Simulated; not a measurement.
Mean bond length (Å) of eight silicon and germanium compounds: PBE-D3(BJ) beside PBE0-D3(BJ), computed with an electronic-structure code for isolated molecules in the bases named; differences from unrounded values. The eight are the first of their class met in an unordered collection, after screening for sound electronic states; none was chosen by its value. Each level has its own optimised geometry.

```
molecule                                        basis  PBE0-D3(BJ)
-------------------------------------------  --------  -----------
C₂H₉NSi₃, SMILES C1([SiH3])=N[SiH2][SiH2]C1  def2-SVP        1.561
CH7NOSi2, SMILES N1C[SiH2]O[SiH2]1           def2-SVP        1.471
ClF₂H₃Si₂, SMILES [SiH](F)(F)[SiH2]Cl        def2-SVP        1.731
CH8F2Si3, SMILES C(F)[SiH2][Si@@H](F)[SiH3]  def2-SVP        1.602
ClF2H3SSi2, SMILES S([SiH](F)F)[SiH2]Cl      def2-SVP        1.749
C3H4ClNSi, SMILES Cl[Si@@H]1C=CN=C1          def2-SVP        1.466
C3H8Ge, SMILES C=[CH][GeH2][CH3]             def2-SVP        1.355
C₃H₆O₂Si, SMILES C[C@H]1O[SiH2]C1=O          def2-SVP        1.394
```

Task: Estimate the PBE-D3(BJ) values and say how PBE-D3(BJ) differs from PBE0-D3(BJ) over the set. (The exact figures need the calculation; the answer reports its results.)

Result: 
```csv
molecule,PBE-D3(BJ),difference
"C₂H₉NSi₃, SMILES C1([SiH3])=N[SiH2][SiH2]C1",1.572,0.011
"CH7NOSi2, SMILES N1C[SiH2]O[SiH2]1",1.483,0.012
"ClF₂H₃Si₂, SMILES [SiH](F)(F)[SiH2]Cl",1.744,0.013
"CH8F2Si3, SMILES C(F)[SiH2][Si@@H](F)[SiH3]",1.613,0.011
"ClF2H3SSi2, SMILES S([SiH](F)F)[SiH2]Cl",1.764,0.015
"C3H4ClNSi, SMILES Cl[Si@@H]1C=CN=C1",1.477,0.011
"C3H8Ge, SMILES C=[CH][GeH2][CH3]",1.365,0.010
"C₃H₆O₂Si, SMILES C[C@H]1O[SiH2]C1=O",1.406,0.013
```
PBE-D3(BJ) lies below PBE0-D3(BJ) in 0 and above it in 8 of the eight; the mean signed difference is 0.012 and the largest 0.015 Å.
